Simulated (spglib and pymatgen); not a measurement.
Cr3Se4 in C2/m

Space group C2/m (No. 12); a = 13.366 Å, b = 3.669 Å, c = 6.417 Å, α = γ = 90.00°, β = 117.10°

```csv
atom,site,symmetry,x,y,z
Cr,2d,2/m,0.0000,0.5000,0.5000
Cr,4i,m,0.2382,0.0000,0.2196
Se,4i,m,0.1346,0.0000,0.4786
Se,4i,m,0.3760,0.0000,0.0486
```

Expand the sites to the full conventional cell.

14 atoms, in fractional coordinates:

```json
[
 {"atom": "Cr", "x": "0.0000", "y": "0.5000", "z": "0.5000"},
 {"atom": "Cr", "x": "0.5000", "y": "0.0000", "z": "0.5000"},
 {"atom": "Cr", "x": "0.2382", "y": "0.0000", "z": "0.2196"},
 {"atom": "Cr", "x": "0.2618", "y": "0.5000", "z": "0.7804"},
 {"atom": "Cr", "x": "0.7382", "y": "0.5000", "z": "0.2196"},
 {"atom": "Cr", "x": "0.7618", "y": "0.0000", "z": "0.7804"},
 {"atom": "Se", "x": "0.1346", "y": "0.0000", "z": "0.4786"},
 {"atom": "Se", "x": "0.3654", "y": "0.5000", "z": "0.5214"},
 {"atom": "Se", "x": "0.6346", "y": "0.5000", "z": "0.4786"},
 {"atom": "Se", "x": "0.8654", "y": "0.0000", "z": "0.5214"},
 {"atom": "Se", "x": "0.1240", "y": "0.5000", "z": "0.9514"},
 {"atom": "Se", "x": "0.3760", "y": "0.0000", "z": "0.0486"},
 {"atom": "Se", "x": "0.6240", "y": "0.0000", "z": "0.9514"},
 {"atom": "Se", "x": "0.8760", "y": "0.5000", "z": "0.0486"}
]
```

The structure is the DFT-relaxed one (GGA, GGA+U or r2SCAN) of Materials Project entry mp-27840. Analysis: spglib and pymatgen, 0.01 Å.
